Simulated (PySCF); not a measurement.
Gas-phase reaction: 3 C₂H₅F + C₂HF → 2 F₂ + 2 C₄H₈ (cyclic)

Method: PySCF energies plus ideal-gas RRHO corrections (1 bar). † marks an energy on the PBE0/def2-TZVP geometry and frequencies; other levels use their own. MP2 and CCSD(T) freeze the core. 6-31G* has spherical d functions here. All species are closed-shell singlets. B3LYP is the form with VWN-RPA correlation. MP2 isn't extrapolated to the basis-set limit. CCSD(T) isn't extrapolated to the basis-set limit.

| level | ΔH°(298 K), kJ |
|---|---|
| B3LYP/6-31G* | 744 |
| BLYP/def2-TZVP† | 785 |
| CCSD(T)/def2-SVP† | [?] |
| HF/6-31G* | 862 |
| M06-2X/def2-TZVP† | [?] |
| MP2/def2-SVP† | 771 |
| MP2/def2-TZVPP† | [?] |
| PBE/def2-SVP | 707 |
| PBE/def2-TZVP† | 723 |
| PBE0/def2-SVP† | [?] |
| ωB97X-V/def2-TZVP† | 751 |

Problem. What belongs in the gaps?

Solution. 
- CCSD(T)/def2-SVP†, ΔH°(298 K), kJ: 741
- M06-2X/def2-TZVP†, ΔH°(298 K), kJ: 819
- MP2/def2-TZVPP†, ΔH°(298 K), kJ: 790
- PBE0/def2-SVP†, ΔH°(298 K), kJ: 738
